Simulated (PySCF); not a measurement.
Isomers of C2H5NO. All species are isolated molecules in the gas phase. One relaxed conformer stands for each flexible species; it need not be the lowest. Strings in code marks are SMILES.

The numbers are results of PBE-D3(BJ)/def2-TZVP // B3LYP-D3(BJ)/def2-TZVP (PySCF 2.14.0), not measurements. 

```json
[
 {"species": "`C1NCO1`", "HOMO–LUMO gap (eV)": "5.35", "LUMO (eV)": "–"},
 {"species": "`CC(N)=O`", "HOMO–LUMO gap (eV)": "5.30", "LUMO (eV)": "-0.36"},
 {"species": "`C=C(N)O`", "HOMO–LUMO gap (eV)": "4.96", "LUMO (eV)": "-0.03"},
 {"species": "`[H]/N=C(/C)O` (N–C–O–H torsion 0°)", "HOMO–LUMO gap (eV)": "5.92", "LUMO (eV)": "-0.42"},
 {"species": "`[H]/N=C\\OC` (C–O–C–N torsion 0°)", "HOMO–LUMO gap (eV)": "5.90", "LUMO (eV)": "-0.55"},
 {"species": "`[H]/N=C/CO` (N–C–C–O torsion 0°, C–C–O–H torsion 0°)", "HOMO–LUMO gap (eV)": "4.60", "LUMO (eV)": "-1.56"}
]
```
